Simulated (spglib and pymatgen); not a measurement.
Cs2Pt in P6₃/mmc

Space group P6₃/mmc (No. 194); a = b = 5.8071 Å, c = 7.8973 Å, α = β = 90.00°, γ = 120.00°

```
atom  site  symmetry       x       y       z
----  ----  --------  ------  ------  ------
Cs      2d      -6m2  0.6667  0.3333  0.2500
Cs      2a      -3m.  0.0000  0.0000  0.0000
Pt      2c      -6m2  0.3333  0.6667  0.2500
```

**Question.** What layers does a cut along (100) meet, and what is the surface unit cell?

**Answer.** Surface mesh 5.807 Å × 7.897 Å, angle 90.0°, area 45.86 Å². The stacking repeats (up to a lateral shift) every 5.029 Å. Layers (atoms within 0.1 Å grouped), per mesh:

| layer | height (Å) | atoms | gap to next (Å) |
|---|---|---|---|
| 1 | 0.00 | Cs Pt | 1.68 |
| 2 | 1.68 | Cs Pt | 1.68 |
| 3 | 3.35 | Cs2 | 1.68 |

The structure is the DFT-relaxed one (GGA, GGA+U or r2SCAN) of Materials Project entry mp-13548. By spglib and pymatgen, symprec 0.01 Å.
